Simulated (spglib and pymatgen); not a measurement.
# GdHfF₇ in P2₁

Space group P2₁ (No. 4); a = 6.074 Å, b = 5.726 Å, c = 8.241 Å, α = γ = 90.00°, β = 102.26°

```json
[
 {"atom": "Gd", "site": "2a", "symmetry": "1", "x": "0.3423", "y": "0.8005", "z": "0.3125"},
 {"atom": "Hf", "site": "2a", "symmetry": "1", "x": "0.8107", "y": "0.2911", "z": "0.2248"},
 {"atom": "F", "site": "2a", "symmetry": "1", "x": "0.4500", "y": "0.1133", "z": "0.4743"},
 {"atom": "F", "site": "2a", "symmetry": "1", "x": "0.0654", "y": "0.0715", "z": "0.2283"},
 {"atom": "F", "site": "2a", "symmetry": "1", "x": "0.0376", "y": "0.5472", "z": "0.2391"},
 {"atom": "F", "site": "2a", "symmetry": "1", "x": "0.4513", "y": "0.0040", "z": "0.7882"},
 {"atom": "F", "site": "2a", "symmetry": "1", "x": "0.2424", "y": "0.7997", "z": "0.0209"},
 {"atom": "F", "site": "2a", "symmetry": "1", "x": "0.1356", "y": "0.7906", "z": "0.5282"},
 {"atom": "F", "site": "2a", "symmetry": "1", "x": "0.6188", "y": "0.0056", "z": "0.2145"}
]
```

Task: Generate every atomic position in the conventional cell.

Result: 18 atoms, in fractional coordinates:

```json
[
 {"atom": "Gd", "x": "0.3423", "y": "0.8005", "z": "0.3125"},
 {"atom": "Gd", "x": "0.6577", "y": "0.3005", "z": "0.6875"},
 {"atom": "Hf", "x": "0.1893", "y": "0.7911", "z": "0.7752"},
 {"atom": "Hf", "x": "0.8107", "y": "0.2911", "z": "0.2248"},
 {"atom": "F", "x": "0.4500", "y": "0.1133", "z": "0.4743"},
 {"atom": "F", "x": "0.5500", "y": "0.6133", "z": "0.5257"},
 {"atom": "F", "x": "0.0654", "y": "0.0715", "z": "0.2283"},
 {"atom": "F", "x": "0.9346", "y": "0.5715", "z": "0.7717"},
 {"atom": "F", "x": "0.0376", "y": "0.5472", "z": "0.2391"},
 {"atom": "F", "x": "0.9624", "y": "0.0472", "z": "0.7609"},
 {"atom": "F", "x": "0.4513", "y": "0.0040", "z": "0.7882"},
 {"atom": "F", "x": "0.5487", "y": "0.5040", "z": "0.2118"},
 {"atom": "F", "x": "0.2424", "y": "0.7997", "z": "0.0209"},
 {"atom": "F", "x": "0.7576", "y": "0.2997", "z": "0.9791"},
 {"atom": "F", "x": "0.1356", "y": "0.7906", "z": "0.5282"},
 {"atom": "F", "x": "0.8644", "y": "0.2906", "z": "0.4718"},
 {"atom": "F", "x": "0.3812", "y": "0.5056", "z": "0.7855"},
 {"atom": "F", "x": "0.6188", "y": "0.0056", "z": "0.2145"}
]
```

The structure is the DFT-relaxed one (GGA, GGA+U or r2SCAN) of Materials Project entry mp-1212387. By spglib and pymatgen, symprec 0.01 Å.
